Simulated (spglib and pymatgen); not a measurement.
Simulated powder pattern, Cu Kα1, λ = 1.54056 Å (kinematic, ideal powder, no thermal factors, no anomalous dispersion; the 14 strongest lines at most, above 1 %, up to 2θ = 90°):

```tsv
2θ (°)	I/Imax (%)
10.70	17
19.07	73
20.31	100
32.34	26
33.00	27
33.91	16
34.10	72
34.31	16
36.20	20
36.27	16
38.70	16
42.37	25
43.04	22
55.42	16
```

Question: To which candidate does the pattern belong?
(A) NaGeAu, Imm2 (No. 44), a = 4.4150 Å, b = 7.2192 Å, c = 7.5602 Å, α = β = γ = 90.00°
(B) GaCo4Ge3, R3, hexagonal axes (No. 146), a = b = 6.4878 Å, c = 8.0544 Å, α = β = 90.00°, γ = 120.00°
(C) Na3(GePt)4, I-43m (No. 217), a = b = c = 7.6355 Å, α = β = γ = 90.00°
(D) Na5GaGe2, P2₁/m (No. 11), a = 5.6530 Å, b = 9.2983 Å, c = 8.3367 Å, α = γ = 90.00°, β = 97.52°

Answer: D, Na5GaGe2, P2₁/m (No. 11), a = 5.6530 Å, b = 9.2983 Å, c = 8.3367 Å, α = γ = 90.00°, β = 97.52°

Other candidates: NaGeAu, DFT-relaxed, Materials Project mp-9249; Na3(GePt)4, DFT-relaxed, Materials Project mp-21199; GaCo4Ge3, DFT-relaxed, Materials Project mp-1224863.

Coordinates from mp-1189202 of the Materials Project (computed, not measured). Worked out with spglib and pymatgen to 0.01 Å.
